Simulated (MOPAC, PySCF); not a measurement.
[Zn(F)(NH2)], neutral singlet in the gas phase. 

Cartesian coordinates (Å):
```xyz
5

Zn     0.0028     0.0585     0.0682
F      1.5641    -0.5816     0.4639
N     -1.6129     0.6239    -0.5017
H     -1.6844     1.6308    -0.6522
H     -2.3927     0.3699     0.1059
```
Charge 0, spin multiplicity 1.

All levels are single points at this geometry (r2SCAN-D4/def2-SVP); Pople sets use spherical d functions. Orbital energies aren't observables, and empty levels follow the basis.

```tsv
level	HOMO (eV)	LUMO (eV)	gap (eV)	dipole (D)	vertical IE, Delta-SCF (eV)
B3LYP-D3(BJ)/def2-TZVP in PySCF	-7.29	-1.33	5.96	2.73	–
PBE-D3(BJ)/def2-TZVP in PySCF	-6.13	-1.85	4.28	2.67	–
TPSSh-D3(BJ)/def2-TZVP in PySCF	-6.71	-1.31	5.40	2.66	–
B3LYP/3-21G in PySCF	-6.29	-0.87	5.41	2.58	–
PBE/6-31G* (LANL2DZ on Zn) in PySCF	-5.51	-1.56	3.94	2.46	9.45
SVWN5/6-31G* (LANL2DZ on Zn) in PySCF	-5.69	-1.80	3.89	2.59	–
HF/3-21G in PySCF	-10.22	1.72	11.94	2.86	–
HF/6-31G* (LANL2DZ on Zn) in PySCF	-10.55	1.84	12.40	2.73	8.26
HF/STO-3G in PySCF	-4.66	6.45	11.11	1.05	–
AM1 in MOPAC	-10.30	0.73	11.03	2.47	–
PM3 in MOPAC	-10.23	-0.14	10.09	2.82	–
PM6 in MOPAC	-10.21	-0.96	9.25	3.28	–
PM7 in MOPAC	-9.48	1.07	10.55	3.19	–
```
